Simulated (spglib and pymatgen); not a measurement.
**Cs₂HgCl₄: one structure**

Space group Pnma (No. 62); a = 9.9479 Å, b = 7.5734 Å, c = 13.6724 Å, α = β = γ = 90.00°

```tsv
atom	site	symmetry	x	y	z
Cs	4c	.m.	0.1149	0.2500	0.9252
Cs	4c	.m.	0.4843	0.2500	0.1773
Hg	4c	.m.	0.2119	0.2500	0.5756
Cl	4c	.m.	0.0354	0.7500	0.4144
Cl	4c	.m.	0.3212	0.2500	0.4069
Cl	8d	1	0.1754	0.0139	0.1519
```

Primitive lattice vectors (Å):
```
 9.9479   0.0000   0.0000
 0.0000   7.5734   0.0000
 0.0000   0.0000  13.6724
```

Give the reciprocal lattice vectors (with 2π) and the volume of the Brillouin zone.

rows in 1/Å:
```
0.6316  0.0000  0.0000
0.0000  0.8296  0.0000
0.0000  0.0000  0.4596
```

Zone volume 0.2408 Å⁻³.

How many irreducible k-points remain of a Γ-centred 4×6×4 mesh, with time reversal?

36 of 96.

Structure: Materials Project mp-1192761, relaxed with DFT. Analysis: spglib and pymatgen, 0.01 Å.
